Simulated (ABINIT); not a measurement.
# ABINIT run on Pb (Fm-3m, 1 atom in the cell): self-consistent single point

Computed with PBE, norm-conserving pseudopotentials (PseudoDojo nc-sr-05 PBE standard) (plane waves; ABINIT 10.0.3).

Input:

```
# Pb, PseudoDojo nc-sr-05 PBE standard
pp_dirpath "./"
pseudos "Pb.upf"
acell 3.5683365895 3.5683365895 3.5683365895 Angstrom
rprim
         0.0000000000    0.7071067812    0.7071067812
         0.7071067812   -0.0000000000    0.7071067812
         0.7071067812    0.7071067812    0.0000000000
natom 1
ntypat 1
znucl 82
typat 1
xcart
         0.0000000000    0.0000000000    0.0000000000
      Angstrom
ecut 31
ixc 11
occopt 3
tsmear 0.05 eV
nband 12
kptopt 1
ngkpt 11 11 11
nshiftk 1
shiftk 0 0 0
nstep 60
tolvrs 1.0e-11
prtwf 0
prtden 0
enunit 1
```

Output (repeated stretches shortened):

```
 Symmetries : space group Fm -3 m (#225); Bravais cF (face-center cubic)

 -outvars: echo values of preprocessed input variables --------
            acell      6.7431789041E+00  6.7431789041E+00  6.7431789041E+00 Bohr
             ecut      3.10000000E+01 Hartree
           enunit           1
              ixc          11
         kptrlatt       11    0    0      0   11    0      0    0   11
          kptrlen      7.41749679E+01
            natom           1
            nband          12
            ngfft          36      36      36
             nkpt          56
            nstep          60
             nsym          48
           ntypat           1
           occopt           3
            rprim      0.0000000000E+00  7.0710678120E-01  7.0710678120E-01
                       7.0710678120E-01 -0.0000000000E+00  7.0710678120E-01
                       7.0710678120E-01  7.0710678120E-01  0.0000000000E+00
          spgroup         225
           tolvrs      1.00000000E-11
           tsmear      1.83746627E-03 Hartree
            typat      1
            znucl       82.00000

== DATASET  1 ==================================================================

 Exchange-correlation functional for the present dataset will be:
  GGA: Perdew-Burke-Ernzerhof functional - ixc=11
 Citation for XC functional:
  J.P.Perdew, K.Burke, M.Ernzerhof, PRL 77, 3865 (1996)

 Real(R)+Recip(G) space primitive vectors, cartesian coordinates (Bohr,Bohr^-1):
 R(1)=  0.0000000  4.7681475  4.7681475  G(1)= -0.1048625  0.1048625  0.1048625
 R(2)=  4.7681475  0.0000000  4.7681475  G(2)=  0.1048625 -0.1048625  0.1048625
 R(3)=  4.7681475  4.7681475  0.0000000  G(3)=  0.1048625  0.1048625 -0.1048625
 Unit cell volume ucvol=  2.1680987E+02 bohr^3
 Angles (23,13,12)=  6.00000000E+01  6.00000000E+01  6.00000000E+01 degrees

 getcut: wavevector=  0.0000  0.0000  0.0000  ngfft=  36  36  36
         ecut(hartree)=     31.000   => boxcut(ratio)=   2.13006

12 -101130 3 -1 1692                          pspcod,pspxc,lmax,lloc,mmax
     nproj     3     2     2     1

   5.13254537E+02                                ecore*ucvol(ha*bohr**3)

_setup2: Arith. and geom. avg. npw (full set) are    1786.301    1786.281

--- !BeginCycle
solver: {iscf: 7, nstep: 60, nline: 4, wfoptalg: 0, }
tolerances: {tolvrs: 1.00E-11, }
...

     iter   Etot(hartree)      deltaE(h)  residm     vres2
 ETOT  1  -69.803576336476    -6.980E+01 4.308E-01 6.946E-01
 ETOT  2  -69.885056529010    -8.148E-02 1.015E-02 4.612E-01
 ETOT  3  -69.885111064650    -5.454E-05 3.887E-03 1.002E-02
 ETOT  4  -69.885111517386    -4.527E-07 1.714E-03 8.748E-03
 ETOT  5  -69.885112629612    -1.112E-06 8.636E-04 8.538E-05
 ETOT  6  -69.885112636947    -7.335E-09 9.799E-04 2.704E-06
 ETOT  7  -69.885112637284    -3.371E-10 2.848E-04 9.659E-08
 ETOT  8  -69.885112637300    -1.550E-11 4.797E-04 8.784E-10
 ETOT  9  -69.885112637295     4.263E-12 1.427E-04 1.467E-11
 ETOT 10  -69.885112637296    -5.258E-13 2.095E-04 4.310E-15

 At SCF step   10       vres2   =  4.31E-15 < tolvrs=  1.00E-11 =>converged.

 Cartesian components of stress tensor (hartree/bohr^3)
  sigma(1 1)=  1.53195860E-05  sigma(3 2)=  0.00000000E+00
  sigma(2 2)=  1.53195860E-05  sigma(3 1)=  0.00000000E+00
  sigma(3 3)=  1.53195860E-05  sigma(2 1)=  0.00000000E+00

 ----iterations are completed or convergence reached----

 reduced coordinates (array xred) for    1 atoms
       0.000000000000      0.000000000000      0.000000000000
 cartesian forces (eV/Angstrom) at end:
    1     -0.00000000000000    -0.00000000000000    -0.00000000000000
 frms,max,avg= 0.0000000E+00 0.0000000E+00   0.000E+00  0.000E+00  0.000E+00 e/A
 length scales=  6.743178904110  6.743178904110  6.743178904110 bohr
              =  3.568336589500  3.568336589500  3.568336589500 angstroms
 Fermi (or HOMO) energy (eV) =   5.97660   Average Vxc (eV)= -10.21050
 Eigenvalues (   eV  ) for nkpt=  56  k points:
 kpt#   1, nband= 12, wtk=  0.00075, kpt=  0.0000  0.0000  0.0000 (reduced coord)
 -11.08940  -11.08940  -11.08940  -10.97365  -10.97365   -5.41470   12.91454   12.91454
  12.91454   15.68525   16.56639   18.03261
 prteigrs : prtvol=0 or 1, do not print more k-points.

--- !EnergyTerms
comment             : Components of total free energy in Hartree
kinetic             :  3.44972774088534E+01
hartree             :  1.30388183803560E+01
xc                  : -1.95048707396293E+01
Ewald energy        : -4.71164619426847E+01
psp_core            :  2.36730245342925E+00
local_psp           : -4.29335270570484E+01
non_local_psp       : -1.02335395888638E+01
internal            : -6.98850010855875E+01
'-kT*entropy'       : -1.11551708538193E-04
total_energy        : -6.98851126372960E+01
total_energy_eV     : -1.90167062607280E+03
band_energy         : -3.90619503189677E+00
...

-Cartesian components of stress tensor (GPa)         [Pressure= -4.5072E-01 GPa]
- sigma(1 1)=  4.50717704E-01  sigma(3 2)=  0.00000000E+00
- sigma(2 2)=  4.50717704E-01  sigma(3 1)=  0.00000000E+00
- sigma(3 3)=  4.50717704E-01  sigma(2 1)=  0.00000000E+00

 Calculation completed.
```

The run converged in 10 iterations.

The starting cell comes from a database of computed structures (which also holds hypothetical and non-ambient phases and stackings), without a prior relaxation at this level. Its lattice was rescaled by a random factor within 2.5 % of one.

Cost on one core of a shared machine: roughly 40 s.
